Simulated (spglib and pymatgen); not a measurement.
V$_{5}$Se$_{4}$ structure problem

The cell below is in an arbitrary setting: basis, origin, orientation and order of atoms are not standard.

```cif
data_Se4V5
_chemical_formula_sum 'Se4 V5'
_space_group_name_H-M_alt 'P 1'
_space_group_IT_number 1
_cell_length_a 6.76725
_cell_length_b 13.11689
_cell_length_c 9.27504
_cell_angle_alpha 45.000
_cell_angle_beta 46.742
_cell_angle_gamma 14.270
loop_
_space_group_symop_operation_xyz
  'x, y, z'
loop_
_atom_site_label
_atom_site_type_symbol
_atom_site_fract_x
_atom_site_fract_y
_atom_site_fract_z
_atom_site_occupancy
Se1 Se 0.30969 0.00017 0.04687 1
Se2 Se 0.30969 0.65876 0.60131 1
Se3 Se 0.30969 0.21320 0.17525 1
Se4 Se 0.30969 0.87179 0.72969 1
V1 V 0.30969 0.62786 0.07895 1
V2 V 0.30969 0.31853 0.31385 1
V3 V 0.30969 0.55343 0.46271 1
V4 V 0.30969 0.93598 0.38828 1
V5 V 0.30969 0.24410 0.69761 1
```

Q: Reduce this cell to its standard setting and name the space group.

A: Tetragonal, point group 4/m, Pearson symbol tI18; the primitive cell holds 9 atoms. Sites, in one of the equivalent choices of origin:

Space group I4/m (No. 87); a = b = 9.2750 Å, c = 3.3361 Å, α = β = γ = 90.00°

```
atom  site  symmetry       x       y       z
----  ----  --------  ------  ------  ------
V       2a     4/m..  0.0000  0.0000  0.0000
V       8h       m..  0.3826  0.3081  0.0000
Se      8h       m..  0.2772  0.0642  0.0000
```

Coordinates from mp-1087497 of the Materials Project (computed, not measured). Analysis: spglib and pymatgen, 0.01 Å.
